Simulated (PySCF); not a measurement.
Zr(OH)4 (H₄O₄Zr), SMILES [OH][Zr]([OH])([OH])[OH], multiplicity 1. Atoms are numbered in the order given.

```xyz
9

Zr     0.0000     0.0000     0.0000
O      1.1125     1.1125    -1.1125
H      1.6634     1.6634    -1.6634
O     -1.1125     1.1125     1.1125
H     -1.6634     1.6634     1.6634
O     -1.1125    -1.1125    -1.1125
H     -1.6634    -1.6634    -1.6634
O      1.1125    -1.1125     1.1125
H      1.6634    -1.6634     1.6634
```

Geometry: PBE0-D3(BJ)/def2-SVP. The multiplicity is an assumed one; no other spin state was optimised. The isomer is the one that the SMILES or the coordinates give; other isomers of the formula were not compared. The def2 effective core potentials stand for the cores of Zr; spin–orbit coupling is left out. Other conformers were not sampled.

The numbers are results of TDDFT-PBE/def2-SVPD (PySCF 2.14.0), not measurements.

Vertical excitations; the highest root listed may be one member of a degenerate set.  State labels are in the subgroup D2.

Computed lowest excited states:
| state | symmetry | energy (eV) | λ (nm) | f | main pairs |
|---|---|---|---|---|---|
| S1 | B3 | 6.23 | 199 | 0.000 | HOMO→LUMO (degenerate set) |
| S2 | B2 | 6.23 | 199 | 0.000 | HOMO−1→LUMO (degenerate set) |
| S3 | B1 | 6.23 | 199 | 0.000 | HOMO−2→LUMO (degenerate set) |
| S4 | B1 | 6.78 | 183 | 0.022 | HOMO−5→LUMO (degenerate set) |
| S5 | B3 | 6.78 | 183 | 0.022 | HOMO−3→LUMO (degenerate set) |
| S6 | B2 | 6.78 | 183 | 0.022 | HOMO−4→LUMO (degenerate set) |
| S7 | B3 | 6.84 | 181 | 0.000 | HOMO→LUMO+1 (degenerate set) |
| S8 | B2 | 6.84 | 181 | 0.000 | HOMO−1→LUMO+2, HOMO−1→LUMO+1 (degenerate set) |
| S9 | B1 | 6.84 | 181 | 0.000 | HOMO−2→LUMO+2, HOMO−2→LUMO+1 (degenerate set) |
| S10 | A | 6.85 | 181 | 0.000 | HOMO−2→LUMO+3 33 %, HOMO→LUMO+5 33 %, HOMO−1→LUMO+4 33 % |
| T1 | B3 | 6.14 | 202 | 0 | HOMO→LUMO (degenerate set) |
| T2 | B1 | 6.14 | 202 | 0 | HOMO−2→LUMO (degenerate set) |
| T3 | B2 | 6.14 | 202 | 0 | HOMO−1→LUMO (degenerate set) |
| T4 | B1 | 6.57 | 189 | 0 | HOMO−2→LUMO+1 63 %, HOMO−2→LUMO+2 16 % |
Triplets are in the Tamm–Dancoff approximation, which puts them higher than full response would, so one can lie above its singlet here.
